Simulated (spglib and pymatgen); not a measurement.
Space group Cmcm (No. 63); a = 3.6581 Å, b = 17.0218 Å, c = 3.8766 Å, α = 90.00°, β = 90.00°, γ = 90.00°

```tsv
atom	site	symmetry	x	y	z
Mn	4c	m2m	0.0000	0.5598	0.2500
Mn	4c	m2m	0.0000	0.0546	0.7500
Mn	4c	m2m	0.0000	0.1894	0.2500
As	4c	m2m	0.0000	0.3384	0.2500
```

In the conventional cell, repeated periodically, the Mn atom at (0.0000, 0.0546, 0.7500) of the first cell is replaced by Sc; no atom relaxes.

Q: Give the symmetry of the changed crystal and its independent sites.

A: Orthorhombic, point group mm2 (order 4, from 8), Pearson symbol oP16. Sites in one of the equivalent settings:

Space group Pmm2 (No. 25); a = 3.6581 Å, b = 3.8766 Å, c = 17.0218 Å, α = 90.00°, β = 90.00°, γ = 90.00°

```json
[
 {"atom": "Mn", "site": "1c", "symmetry": "mm2", "x": "0.5000", "y": "0.0000", "z": "0.0598"},
 {"atom": "Mn", "site": "1b", "symmetry": "mm2", "x": "0.0000", "y": "0.5000", "z": "0.4402"},
 {"atom": "Mn", "site": "1c", "symmetry": "mm2", "x": "0.5000", "y": "0.0000", "z": "0.4454"},
 {"atom": "Mn", "site": "1b", "symmetry": "mm2", "x": "0.0000", "y": "0.5000", "z": "0.0546"},
 {"atom": "Mn", "site": "1a", "symmetry": "mm2", "x": "0.0000", "y": "0.0000", "z": "0.1894"},
 {"atom": "Mn", "site": "1d", "symmetry": "mm2", "x": "0.5000", "y": "0.5000", "z": "0.3106"},
 {"atom": "As", "site": "1a", "symmetry": "mm2", "x": "0.0000", "y": "0.0000", "z": "0.3384"},
 {"atom": "As", "site": "1d", "symmetry": "mm2", "x": "0.5000", "y": "0.5000", "z": "0.1616"},
 {"atom": "Mn", "site": "1a", "symmetry": "mm2", "x": "0.0000", "y": "0.0000", "z": "0.5598"},
 {"atom": "Mn", "site": "1d", "symmetry": "mm2", "x": "0.5000", "y": "0.5000", "z": "0.9402"},
 {"atom": "Sc", "site": "1a", "symmetry": "mm2", "x": "0.0000", "y": "0.0000", "z": "0.9454"},
 {"atom": "Mn", "site": "1d", "symmetry": "mm2", "x": "0.5000", "y": "0.5000", "z": "0.5546"},
 {"atom": "Mn", "site": "1c", "symmetry": "mm2", "x": "0.5000", "y": "0.0000", "z": "0.6894"},
 {"atom": "Mn", "site": "1b", "symmetry": "mm2", "x": "0.0000", "y": "0.5000", "z": "0.8106"},
 {"atom": "As", "site": "1c", "symmetry": "mm2", "x": "0.5000", "y": "0.0000", "z": "0.8384"},
 {"atom": "As", "site": "1b", "symmetry": "mm2", "x": "0.0000", "y": "0.5000", "z": "0.6616"}
]
```

Coordinates from mp-2668 of the Materials Project (computed, not measured). Worked out with spglib and pymatgen to 0.01 Å.
